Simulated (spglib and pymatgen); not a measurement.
Film: PrIn2Ir, Cmcm (No. 63), a = 4.4123 Å, b = 10.4731 Å, c = 8.0007 Å, α = β = γ = 90.00°.

Substrate: InP, F-43m (No. 216), a = b = c = 5.9039 Å, α = β = γ = 90.00°; face (001).

### Question
Find a small coincidence cell for low-index faces of PrIn2Ir on InP (001), and its misfit.

### Answer
One answer among several that fit: lattice matching after Zur and McGill, cells up to 250 Å², about 3 % in length and 1 % in angle, strain as put on the film; geometry alone, chemistry at the interface ignored.

```
film face  film meshes  substrate meshes  area (Å²)  side 1 (Å)  side 2 (Å)  angle (°)  strain 1 (%)  strain 2 (%)
---------  -----------  ----------------  ---------  ----------  ----------  ---------  ------------  ------------
(100)             none                 –          –           –           –          –             –             –
(010)             none                 –          –           –           –          –             –             –
(001)                6                 8      139.4        8.35       17.21       76.0          -1.1          +2.0
(110)             none                 –          –           –           –          –             –             –
```

InP: The structure is the DFT-relaxed one (GGA, GGA+U or r2SCAN) of Materials Project entry mp-20351.

Coordinates from mp-1206065 of the Materials Project (computed, not measured). (spglib and pymatgen; tolerance 0.01 Å.)
